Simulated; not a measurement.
# ZnIr in the L11 ordering: lattice stability ahead of a resistivity run

The plan: relax ZnIr in the L11 ordering, check its phonons, and, if the lattice is stable, compute its Eliashberg function and ρ(T).

Calculated with an electronic-structure code; DFT PBEsol, scalar-relativistic, plane waves, PAW.

The structure was built from a prototype and need not be the compound's stable phase.

### Step 1. The structure

It takes space group R-3m (No. 166, trigonal). The conventional cell has a = 2.746 Å, b = 2.746 Å, c = 13.452 Å, α = 90.00°, β = 90.00°, γ = 120.00°. Nearest to Ir lie 6 Ir at 2.75 Å and 6 Zn at 2.75 Å. Nearest to Zn lie 6 Zn at 2.75 Å and 6 Ir at 2.75 Å. Farther neighbours are not listed.

### Step 2. Rough relaxation

The start is far from rest, so a relaxation with loose thresholds does the first part.

Input file input.yaml:

```yaml
crystal:
  lattice:
    - [3.88337, 1.94169, 1.94169]
    - [1.94169, 3.88337, 1.94169]
    - [1.94169, 1.94169, 3.88337]
  atoms:
    - { symbol: Ir, position: [0.0, 0.0, 0.0] }
    - { symbol: Zn, position: [0.5, 0.5, 0.5] }
kpoints:
  mp_grid: { grid: [9, 9, 9] }
hamiltonian:
  xc: pbesol
scf:
  occupations: { method: gaussian, width: 0.1 }
output:
  forces: true
  stress: true
  eigenvalues: true
relax:
  adjacent_minimum: "off"
  f_tol: 0.05
  max_steps: 80
  cell: { stress_tol: 0.5 }
```

Command:

```console
> dft run input.yaml --threads 4 --pin off --max-ram 8192MiB --backend cpu --events-out ev --progress --plain --runs-dir out
```

Numbers of over 12 decimals in the logs are rounded to 6 here.

Output:

```text
The last accepted step is kept in <dir> (removed where the run ends without a failure and the disk answers)
basis.fft_grid_basis auto: the FFT boxes are laid along the combinations [[1, 0, -1], [0, 1, -1], [0, 0, 1]] of the cell's own vectors, 2.746, 2.746 and 4.756 Å long. The dense box has 20×20×32 points. Along the cell's own vectors, as sized, it would have 32×32×32, 2.56 times as many. Of the 12 symmetry operations that the crystal satisfies within crystal.symmetry.tolerance (time reversal apart; of a slab, those that [...]
Engine: dft, x86_64-unknown-linux-gnu
Pseudopotentials: kind: paw
Pseudopotential: Ir, paw, valence charge 17, recommended cutoff 420 eV (normal), Ir.paw
Pseudopotential: Zn, paw, valence charge 12, recommended cutoff 420 eV (normal), Zn.paw
Functional definition: PBEsol
  exchange = pbesol_x
  correlation = pbesol_c
Crystal: 2 atoms, lattice volume = 29.282 Å³
Basis set: ecut = 420 eV, 555 PW (Γ), FFT grids on a1−a3, a2−a3, a3, exchange–correlation on 40×40×64 points (8 copies of the dense FFT grid, shifted against one another)
Bands: 19, of which v1, the nominal top of the filled ones, is band 15 counted from 1 (14 counted from 0)
Symmetry: 12 space group operations
Space group: R-3m (ITA 166), of the structure as read, at distance tolerance 3.1e-5 Å
k-points: 85 of 729
Non-local potential: Ir, projectors of the file, l = 0: 3, l = 1: 2, l = 2: 2, l = 3: 1
Non-local potential: Zn, projectors of the file, l = 0: 2, l = 1: 2, l = 2: 3, l = 3: 1
PAW form: soft (Blöchl's): semilocal exchange-correlation on the pseudo side does not see the compensation charge
PAW frozen core: Ir, regenerated for the run's functional, and the local potential with it (the file was generated under x = pbe(κ = 0.804, μ = 0.219515), c = pbe(β = 0.066725))
PAW frozen core: Zn, regenerated for the run's functional, and the local potential with it (the file was generated under x = pbe(κ = 0.804, μ = 0.219515), c = pbe(β = 0.066725))
PAW one-centre angular grid: Ir, 590 points (default); XC on 64 Gauss nodes
PAW one-centre angular grid: Zn, 590 points (default); XC on 64 Gauss nodes
Initial density: superposition of atomic densities (neutral atoms: chi_scale 0, normalization atom), corrected by the library's trained network
Initial wavefunctions: pseudopotential atomic-orbital guess
Functional: x = pbesol(κ = 0.804, μ = 0.123457), c = pbesol(β = 0.046)
SCF iter   1: F=—  HF=-15080.055925 eV  |F-HF|=—  |Δ(HF+E_count)|=         —  Δρ=6.18e-3  dr2=1.22e-2  ethr=1.77e-3  ⟨swp⟩=5.1  Hψ=6762  notcnv=0
preconditioner: auto → none  [metal: Δε(μ)=0.019 eV  Ē_g=11.243 eV  σ=0.100 eV  W_gap=0.11  n_scr=8 (ndim 8)  ℏωp=31.4 eV  f_vac=0.000  D(μ)=2.20/eV (n_scr^D=28)  sad-step TF]
SCF iter   2: F=—  HF=-15080.055209 eV  |F-HF|=—  |Δ(HF+E_count)|=   7.16e-4  Δρ=3.46e-3  dr2=6.79e-3  ethr=4.21e-5  ⟨swp⟩=2.5  Hψ=2964  notcnv=0
SCF iter   3: F=—  HF=-15080.054016 eV  |F-HF|=—  |Δ(HF+E_count)|=   1.19e-3  Δρ=1.14e-3  dr2=2.33e-4  ethr=2.34e-5  ⟨swp⟩=2.1  Hψ=1902  notcnv=0
SCF iter   4: F=—  HF=-15080.053936 eV  |F-HF|=—  |Δ(HF+E_count)|=   8.01e-5  Δρ=2.79e-4  dr2=1.58e-5  ethr=8.03e-7  ⟨swp⟩=2.1  Hψ=2281  notcnv=0
SCF iter   5: F=—  HF=-15080.053933 eV  |F-HF|=—  |Δ(HF+E_count)|=   3.70e-6  Δρ=9.25e-5  dr2=9.67e-7  ethr=5.46e-8  ⟨swp⟩=2.2  Hψ=2594  notcnv=0
SCF iter   6: F=-15080.053933 eV  HF=-15080.053933 eV  |F-HF|=1.28e-9  |Δ(HF+E_count)|=   4.23e-7  Δρ=1.43e-5  dr2=2.79e-8  ethr=3.45e-10  ⟨swp⟩=5.8  Hψ=6985  notcnv=0
SCF 1 converged in 6 iterations: F = -15080.053933 eV  dr2 = 2.79e-8
  greatest PAW one-centre occupation: 1.000 electrons in one spin orbital (limit 2), on the Ir atom at site 0 (counted from 0), in its partial waves of l = 0
relax step   1: F+E_penalty+E_count = -15080.05393315 eV  Δ(F+E_penalty+E_count) = +0.000e0 eV  max|allowed force component| = 5.049e-29 eV/Å  Δτ_max = 0.0000 Å  P = -12.206 GPa  Ω = 29.282 Å³  (6 SCF iters, dr2 threshold 1.00e-7 eV, accepted)
Crystal: 2 atoms, lattice volume = 27.137 Å³
Basis set: ecut = 420 eV, 537 PW (Γ), FFT grids on a1−a3, a2−a3, a3, exchange–correlation on 40×40×64 points (8 copies of the dense FFT grid, shifted against one another)
Initial density: handed on by an earlier stage of this run
Initial wavefunctions: those handed on with the density
iter 1 solved again at ethr=2.45e-5 eV; its pass at ethr=3.10e-3 eV (dr2=7.09e-3 eV) is discarded
SCF iter   1: F=—  HF=-15080.179511 eV  |F-HF|=—  |Δ(HF+E_count)|=         —  Δρ=6.57e-3  dr2=7.38e-3  ethr=2.45e-5  ⟨swp⟩=1.6  Hψ=11134  notcnv=0
preconditioner: auto → none  [metal: Δε(μ)=0.009 eV  Ē_g=11.883 eV  σ=0.100 eV  W_gap=0.05  n_scr=8 (ndim 8)  ℏωp=32.7 eV  f_vac=0.000  D(μ)=2.24/eV (n_scr^D=28)]
SCF iter   2: F=—  HF=-15080.177455 eV  |F-HF|=—  |Δ(HF+E_count)|=   2.06e-3  Δρ=1.51e-3  dr2=2.80e-4  ethr=2.45e-5  ⟨swp⟩=2.2  Hψ=2298  notcnv=0
SCF iter   3: F=—  HF=-15080.177278 eV  |F-HF|=—  |Δ(HF+E_count)|=   1.77e-4  Δρ=1.01e-3  dr2=1.21e-4  ethr=9.66e-7  ⟨swp⟩=2.1  Hψ=2618  notcnv=0
SCF iter   4: F=—  HF=-15080.177260 eV  |F-HF|=—  |Δ(HF+E_count)|=   1.78e-5  Δρ=1.53e-4  dr2=2.69e-6  ethr=4.18e-7  ⟨swp⟩=2.1  Hψ=2107  notcnv=0
SCF iter   5: F=—  HF=-15080.177261 eV  |F-HF|=—  |Δ(HF+E_count)|=   6.98e-7  Δρ=4.70e-5  dr2=4.19e-7  ethr=9.28e-9  ⟨swp⟩=2.3  Hψ=2801  notcnv=0
SCF iter   6: F=-15080.177261 eV  HF=-15080.177261 eV  |F-HF|=2.45e-9  |Δ(HF+E_count)|=   4.22e-8  Δρ=1.29e-5  dr2=1.82e-8  ethr=6.90e-10  ⟨swp⟩=6.3  Hψ=8063  notcnv=0
SCF 2 converged in 6 iterations: F = -15080.177261 eV  dr2 = 1.82e-8
relax step   2: F+E_penalty+E_count = -15080.17726109 eV  Δ(F+E_penalty+E_count) = -1.233e-1 eV  max|allowed force component| = 8.415e-29 eV/Å  Δτ_max = 0.0000 Å  P = +2.904 GPa  Ω = 27.137 Å³  energy of the carried Pulay correction = +1.340e-3 eV  (6 SCF iters, dr2 threshold 2.00e-7 eV, accepted)
Crystal: 2 atoms, lattice volume = 27.199 Å³
Basis set: ecut = 420 eV, 535 PW (Γ), FFT grids on a1−a3, a2−a3, a3, exchange–correlation on 40×40×64 points (8 copies of the dense FFT grid, shifted against one another)
iter 1 solved again at ethr=1.27e-5 eV; its pass at ethr=3.10e-3 eV (dr2=3.68e-3 eV) is discarded
SCF iter   1: F=—  HF=-15080.203361 eV  |F-HF|=—  |Δ(HF+E_count)|=         —  Δρ=3.31e-3  dr2=3.64e-3  ethr=1.27e-5  ⟨swp⟩=2.0  Hψ=11202  notcnv=0
preconditioner: auto → none  [metal: Δε(μ)=0.013 eV  Ē_g=11.897 eV  σ=0.100 eV  W_gap=0.07  n_scr=8 (ndim 8)  ℏωp=32.6 eV  f_vac=0.000  D(μ)=1.87/eV (n_scr^D=22)]
SCF iter   2: F=—  HF=-15080.202657 eV  |F-HF|=—  |Δ(HF+E_count)|=   7.04e-4  Δρ=1.13e-3  dr2=1.55e-4  ethr=1.25e-5  ⟨swp⟩=1.6  Hψ=1812  notcnv=0
SCF iter   3: F=—  HF=-15080.202639 eV  |F-HF|=—  |Δ(HF+E_count)|=   1.85e-5  Δρ=4.62e-4  dr2=1.73e-5  ethr=5.35e-7  ⟨swp⟩=2.0  Hψ=2428  notcnv=0
SCF iter   4: F=—  HF=-15080.202638 eV  |F-HF|=—  |Δ(HF+E_count)|=   1.25e-6  Δρ=9.56e-5  dr2=8.71e-7  ethr=5.96e-8  ⟨swp⟩=2.4  Hψ=2697  notcnv=0
iter 5 did not close the SCF: its close was put off for the readings that it lacked (scf_convergence_deferred on its scf_iter line)
SCF iter   5: F=-15080.202637 eV  HF=-15080.202637 eV  |F-HF|=1.16e-7  |Δ(HF+E_count)|=   8.68e-8  Δρ=2.80e-5  dr2=7.10e-8  ethr=3.00e-9  ⟨swp⟩=2.6  Hψ=3121  notcnv=0
SCF iter   6: F=-15080.202637 eV  HF=-15080.202637 eV  |F-HF|=3.95e-10  |Δ(HF+E_count)|=   2.22e-8  Δρ=6.26e-6  dr2=3.96e-9  ethr=2.45e-10  ⟨swp⟩=4.3  Hψ=8087  notcnv=0
SCF 3 converged in 6 iterations: F = -15080.202637 eV  dr2 = 3.96e-9
relax step   3: F+E_penalty+E_count = -15080.20263748 eV  Δ(F+E_penalty+E_count) = -2.538e-2 eV  max|allowed force component| = 8.415e-30 eV/Å  Δτ_max = 0.0000 Å  P = +2.024 GPa  Ω = 27.199 Å³  energy of the carried Pulay correction = +1.275e-3 eV  (6 SCF iters, dr2 threshold 2.00e-7 eV, accepted)
[...]
relax step   4: F+E_penalty+E_count = -15080.20829958 eV  Δ(F+E_penalty+E_count) = -5.662e-3 eV  max|allowed force component| = 8.415e-29 eV/Å  Δτ_max = 0.0000 Å  P = +0.104 GPa  Ω = 27.415 Å³  energy of the carried Pulay correction = +1.117e-3 eV  (6 SCF iters, dr2 threshold 2.00e-7 eV, accepted)
Basis set: ecut = 420 eV, 541 PW (Γ), FFT grids on a1−a3, a2−a3, a3, exchange–correlation on 40×40×60 points (8 copies of the dense FFT grid, shifted against one another)
Initial wavefunctions: pseudopotential atomic-orbital guess (no wavefunctions were taken with the density)
iter 1 solved again at ethr=6.82e-8 eV; its pass at ethr=3.10e-3 eV (dr2=1.98e-5 eV) is discarded
SCF iter   1: F=—  HF=-15080.207226 eV  |F-HF|=—  |Δ(HF+E_count)|=         —  Δρ=2.63e-4  dr2=2.24e-6  ethr=6.82e-8  ⟨swp⟩=3.0  Hψ=11207  notcnv=0
preconditioner: auto → none  [metal: Δε(μ)=0.003 eV  Ē_g=11.856 eV  σ=0.100 eV  W_gap=0.02  n_scr=8 (ndim 8)  ℏωp=32.5 eV  f_vac=0.000  D(μ)=1.64/eV (n_scr^D=16)]
SCF iter   2: F=—  HF=-15080.207221 eV  |F-HF|=—  |Δ(HF+E_count)|=   4.71e-6  Δρ=1.61e-4  dr2=1.72e-6  ethr=7.72e-9  ⟨swp⟩=2.0  Hψ=2327  notcnv=0
SCF iter   3: F=—  HF=-15080.207223 eV  |F-HF|=—  |Δ(HF+E_count)|=   1.35e-6  Δρ=4.67e-5  dr2=2.95e-7  ethr=5.95e-9  ⟨swp⟩=2.0  Hψ=2184  notcnv=0
SCF iter   4: F=—  HF=-15080.207223 eV  |F-HF|=—  |Δ(HF+E_count)|=   1.74e-7  Δρ=6.29e-6  dr2=2.75e-9  ethr=1.02e-9  ⟨swp⟩=2.0  Hψ=2362  notcnv=0
iter 5 did not close the SCF: its close was put off for the readings that it lacked (scf_convergence_deferred on its scf_iter line)
SCF iter   5: F=-15080.207223 eV  HF=-15080.207223 eV  |F-HF|=2.38e-10  |Δ(HF+E_count)|=   2.64e-9  Δρ=2.04e-6  dr2=2.66e-10  ethr=9.48e-12  ⟨swp⟩=2.1  Hψ=2337  notcnv=0
SCF iter   6: F=-15080.207223 eV  HF=-15080.207223 eV  |F-HF|=1.82e-12  |Δ(HF+E_count)|=  2.66e-10  Δρ=2.27e-7  dr2=9.66e-12  ethr=1.00e-12  ⟨swp⟩=2.0  Hψ=5004  notcnv=0
SCF 5 converged in 6 iterations: F = -15080.207223 eV  dr2 = 9.66e-12
relax step   5: F+E_penalty+E_count = -15080.20722252 eV  Δ(F+E_penalty+E_count) = +1.077e-3 eV  max|allowed force component| = 7.783e-29 eV/Å  Δτ_max = 0.0000 Å  P = +0.107 GPa  Ω = 27.415 Å³  stress off target by 3.49e-1 GPa  SCF on the basis re-selected at this cell (its energy is not comparable with the rows above)  (6 SCF iters)
basis re-selected at this cell: Δ(F+E_penalty+E_count) = +1.077e-3 eV, ΔP = +0.003 GPa vs the last step (what re-selecting the basis moved, of the pressure what is left beyond the Pulay correction that the steps carried, after the strain that the cell walked since its last selection, with what the two solves' SCF thresholds leave and, on support functions, any second-order correction that the steps lacked; it is no measure of the basis error at this ecutwfc). The dense FFT grid was sized anew with the basis: this SCF ran on 20×20×30 points, the steps before it on 20×20×32, so part of this shift can come from that change (see relax.cell in the input reference). [rest of the remark cut]
SCF converged after 6 iterations
Free energy (F): -15080.207223 eV
Harris-Foulkes:  -15080.207223 eV  (|F-HF|=1.82e-12)
Internal energy: -15080.199004 eV  (E = F + TS)
E sigma→0 (E₀):  -15080.203113 eV
Entropy (-TS):   -0.008219 eV (-4.109 meV/atom)
Fermi energy:    18.897518 eV
--- Per-component energies (eV) ---
  E_band       = -38.267264
  E_kinetic    = 756.908623
  E_local      = -2592.128646  (includes V_loc(G=0)·N_el)
  E_nonlocal   = 688.739866
  E_hartree    = 1044.130885
  E_xc         = -403.726602
  E_vxc        = -354.202479  (∫ρ·V_xc dr)
  E_paw        = -10876.883875  (= ΣΔE_a)
  E_vpaw       = -625.846106  (= ΣTr[D̂ρ^β])
  E_aug_tail   = -0.000303  (compensation charges beyond the density's cutoff)
  E_ewald      = -3698.301592
  E_core_change = 1.062640  (= ΣΔE_core)
  E_smearing   = -0.008219  (= −TS)
  E_closure    = 0.000000  (closes the sum)
  Σ components = -15080.207223   (vs F -15080.207223, Δ=0.00e0)
--- Forces (eV/Å), atoms counted from 1 ---
  atom   1  Ir     0.00000000     0.00000000    -0.00000000
  atom   2  Zn     0.00000000    -0.00000000     0.00000000
  max |Σ_I F_I| component: 1.47e-28 eV/Å
--- Stress (GPa, compression-positive) ---
        0.106716       0.121190       0.121190
        0.121190       0.106716       0.121190
        0.121190       0.121190       0.106716
  P = ⅓ Tr σ = 0.1067 GPa (1.067 kbar)
--- Band table (eV; the first three rows and the last of 85) ---
  k-point 0: bands = [... 11 lower, 16.3908, 16.3908, 18.1238, 18.8851, 18.8851, 24.6481, 33.0903, 34.4143]
  k-point 1: bands = [... 11 lower, 16.0708, 16.7407, 16.8911, 18.7225, 20.3329, 24.7638, 32.0375, 33.8148]
  k-point 2: bands = [... 11 lower, 15.6702, 15.9525, 17.7277, 18.3194, 21.7759, 25.4294, 28.3086, 33.0754]
  k-point 84: bands = [... 11 lower, 15.7602, 15.9495, 16.5577, 18.5390, 18.5624, 31.2088, 32.1418, 34.2128]
--- Relaxed structure (4 steps of the walk, 4 accepted, 1 SCFs on fresh bases) ---
  F+E_penalty+E_count = -15080.20722252 eV   max|allowed force component| = 7.783e-29 eV/Å   (the final SCF, on the basis selected at the relaxed cell)
  cell:  # Å, volume = 27.4146 Å³
    - [3.690583, 1.733512, 1.733512]
    - [1.733512, 3.690583, 1.733512]
    - [1.733512, 1.733512, 3.690583]
  atoms:
    - { symbol: Ir, position: [0, 0, 0] }
    - { symbol: Zn, position: [0.5, 0.5, 0.500000] }
```

Wall time 2.4 s (4 threads of Intel Xeon 6975P-C (Granite Rapids), shared host); peak memory 0.42 GiB; 8 s of CPU time.

Relaxation path:

```
step  energy less that of the first step (eV)  largest force component (eV/Å)  pressure (GPa)  volume (Å³)
   1                                   0.0000                          0.0000          -12.21        29.28
   2                                  -0.1233                          0.0000            2.90        27.14
   3                                  -0.1487                          0.0000            2.02        27.20
   4                                  -0.1544                          0.0000            0.10        27.41
  5*                                  -0.1533                          0.0000            0.11        27.41
```

Relaxation steps marked * repeat the geometry before them on a plane-wave basis chosen anew for their cell, so energy and pressure can jump there.

Forces are held to the 12 operations that the run works with; a distortion that breaks them can't arise in this run.

```
conventional cell, symmetrised  before   after  change
                         a (Å)   2.746   2.768  +0.8 %
                         b (Å)   2.746   2.768  +0.8 %
                         c (Å)  13.452  12.397  -7.8 %
              volume (Å³/atom)   14.64   13.71  -6.4 %
```

Final coordinates:

```xyz
2
Lattice="3.6906 1.7335 1.7335 1.7335 3.6906 1.7335 1.7335 1.7335 3.6906" Properties=species:S:1:pos:R:3 pbc="T T T"
Ir    0.0000    0.0000    0.0000
Zn    3.5788    3.5788    3.5788
```

Numbers from this step:

```
pressure          : 0.1067 GPa
volume per atom   : 13.71 Å³
metallic on mesh  : yes
gap on the k-mesh : 0 eV
```

The largest force is now zero by symmetry and the largest stress component 0.12 GPa.

### Step 3. Relaxing cell and atoms

Lattice constant and positions set the bands and the force constants, so the cell is relaxed first.

input.yaml, the sections that differ from step 2:

```yaml
crystal:
  lattice:
    - [3.6905831254, 1.7335117382, 1.7335117382]
    - [1.7335117382, 3.6905831254, 1.7335117382]
    - [1.7335117382, 1.7335117382, 3.6905831254]
  atoms:
    - { symbol: Ir, position: [0.0, 0.0, 0.0] }
    - { symbol: Zn, position: [0.5, 0.5, 0.5] }
kpoints:
  mp_grid: { grid: [12, 12, 12] }
relax:
  adjacent_minimum: "off"
  f_tol: 0.005
  max_steps: 80
  cell: { stress_tol: 0.05 }
# hamiltonian, scf, output: as in step 2
```

Output:

```text
[the first part of the log is left out]
  E_xc         = -403.734941
  E_vxc        = -354.213473  (∫ρ·V_xc dr)
  E_paw        = -10876.874871  (= ΣΔE_a)
  E_vpaw       = -625.832882  (= ΣTr[D̂ρ^β])
  E_aug_tail   = -0.000305  (compensation charges beyond the density's cutoff)
  E_ewald      = -3698.595634
  E_core_change = 1.062640  (= ΣΔE_core)
  E_smearing   = -0.006919  (= −TS)
  E_closure    = 0.000000  (closes the sum)
  Σ components = -15080.225788   (vs F -15080.225788, Δ=0.00e0)
[...]
--- Stress (GPa, compression-positive) ---
       -0.000015      -0.000024      -0.000024
       -0.000024      -0.000015      -0.000024
       -0.000024      -0.000024      -0.000015
  P = ⅓ Tr σ = -0.0000 GPa (-0.000 kbar)
--- Band table (eV; the first three rows and the last of 189) ---
[...]
--- Relaxed structure (4 steps of the walk, 3 accepted, 1 SCFs on fresh bases) ---
[...]
cell:  # Å, volume = 27.4082 Å³
    - [3.691566, 1.735362, 1.735362]
    - [1.735362, 3.691566, 1.735362]
    - [1.735362, 1.735362, 3.691566]
  atoms:
    - { symbol: Ir, position: [0, 0, 0] }
    - { symbol: Zn, position: [0.500000, 0.500000, 0.500000] }
```

Wall time 4.1 s (4 threads); peak memory 0.48 GiB.

Little changed from the start: no atom moved by 0.005 Å and no cell edge by 0.1 %.

Numbers from this step:

* pressure: -1.45e-5 GPa
* volume per atom: 13.70 Å³

The largest force is now zero by symmetry and the largest stress component 2.4e-5 GPa.

### Step 4. Relaxing tightly for phonons

No force is left; the cell is relaxed once more with another smearing and tight thresholds.

input.yaml, the sections that differ from step 3:

```yaml
crystal:
  lattice:
    - [3.6915664517, 1.7353621758, 1.7353621758]
    - [1.7353621758, 3.6915664517, 1.7353621758]
    - [1.7353621758, 1.7353621758, 3.6915664517]
  atoms:
    - { symbol: Ir, position: [0.0, 0.0, 0.0] }
    - { symbol: Zn, position: [0.5, 0.5, 0.5] }
scf:
  occupations: { method: methfessel_paxton, width: 0.2 }
relax:
  adjacent_minimum: "off"
  f_tol: 0.001
  max_steps: 60
  cell: { stress_tol: 0.01 }
# kpoints, hamiltonian, output: as in step 3
```

Output:

```text
[the first part of the log is left out]
  E_xc         = -403.736941
  E_vxc        = -354.216247  (∫ρ·V_xc dr)
  E_paw        = -10876.877740  (= ΣΔE_a)
  E_vpaw       = -625.838223  (= ΣTr[D̂ρ^β])
  E_aug_tail   = -0.000305  (compensation charges beyond the density's cutoff)
  E_ewald      = -3698.721147
  E_core_change = 1.062640  (= ΣΔE_core)
  E_smearing   = -0.001207  (= −TS)
  E_closure    = -0.000000  (closes the sum)
  Σ components = -15080.222592   (vs F -15080.222592, Δ=0.00e0)
[...]
--- Stress (GPa, compression-positive) ---
       -0.000126      -0.000096      -0.000096
       -0.000096      -0.000126      -0.000096
       -0.000096      -0.000096      -0.000126
  P = ⅓ Tr σ = -0.0001 GPa (-0.001 kbar)
--- Band table (eV; the first three rows and the last of 189) ---
[...]
--- Relaxed structure (4 steps of the walk, 3 accepted, 1 SCFs on fresh bases) ---
[...]
cell:  # Å, volume = 27.4055 Å³
    - [3.691874, 1.735977, 1.735977]
    - [1.735977, 3.691874, 1.735977]
    - [1.735977, 1.735977, 3.691874]
  atoms:
    - { symbol: Ir, position: [0, 0, 0] }
    - { symbol: Zn, position: [0.500000, 0.500000, 0.500000] }
```

Wall time 3.7 s (4 threads); peak memory 0.47 GiB.

Little changed from the start: no atom moved by 0.005 Å and no cell edge by 0.1 %.

Numbers from this step:

```
pressure : -1.26e-4 GPa
```

The largest force is now zero by symmetry and the largest stress component 1.3e-4 GPa, small enough for phonons.

(Part 1 of 2 ends here.)

[Logs are printed without paths, hosts, clocks, repeated set-up lines and the standing remarks that a program may print on its own settings, such as how far it seeks lower states.]

[Hosts, paths, dates, database ids (printed as entryN), source tags and the programs' standing remarks are cut or masked in the printed files.]
